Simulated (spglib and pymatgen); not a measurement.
Space group I4mm (No. 107); a = b = 4.305 Å, c = 11.094 Å, α = β = γ = 90.00°

```tsv
atom	site	symmetry	x	y	z
Pr	2a	4mm	0.0000	0.0000	0.0125
Al	4b	2mm.	0.0000	0.5000	0.2514
Al	2a	4mm	0.0000	0.0000	0.6061
Ag	2a	4mm	0.0000	0.0000	0.3792
```

Problem. List all atoms of the conventional cell.

Solution. 10 atoms, in fractional coordinates:

```json
[
 {"atom": "Pr", "x": "0.0000", "y": "0.0000", "z": "0.0125"},
 {"atom": "Pr", "x": "0.5000", "y": "0.5000", "z": "0.5125"},
 {"atom": "Al", "x": "0.0000", "y": "0.5000", "z": "0.2514"},
 {"atom": "Al", "x": "0.0000", "y": "0.5000", "z": "0.7514"},
 {"atom": "Al", "x": "0.5000", "y": "0.0000", "z": "0.2514"},
 {"atom": "Al", "x": "0.5000", "y": "0.0000", "z": "0.7514"},
 {"atom": "Al", "x": "0.0000", "y": "0.0000", "z": "0.6061"},
 {"atom": "Al", "x": "0.5000", "y": "0.5000", "z": "0.1061"},
 {"atom": "Ag", "x": "0.0000", "y": "0.0000", "z": "0.3792"},
 {"atom": "Ag", "x": "0.5000", "y": "0.5000", "z": "0.8792"}
]
```

Structure: Materials Project mp-1219803, relaxed with DFT. By spglib and pymatgen, symprec 0.01 Å.
